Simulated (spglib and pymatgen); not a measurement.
Space group P4/nmm, origin choice 1 (No. 129); a = b = 4.213 Å, c = 7.661 Å, α = β = γ = 90.00°

| atom | site | symmetry | x | y | z |
|---|---|---|---|---|---|
| Nd | 2c | 4mm | 0.5000 | 0.0000 | 0.1986 |
| Te | 2c | 4mm | 0.0000 | 0.5000 | 0.3598 |
| F | 2a | -4m2 | 0.0000 | 0.0000 | 0.0000 |

Q: List all atoms of the conventional cell.

A: 6 atoms, in fractional coordinates:

```csv
atom,x,y,z
Nd,0.0000,0.5000,0.8014
Nd,0.5000,0.0000,0.1986
Te,0.0000,0.5000,0.3598
Te,0.5000,0.0000,0.6402
F,0.0000,0.0000,0.0000
F,0.5000,0.5000,0.0000
```

Structure: Materials Project mp-12621, relaxed with DFT. By spglib and pymatgen, symprec 0.01 Å.
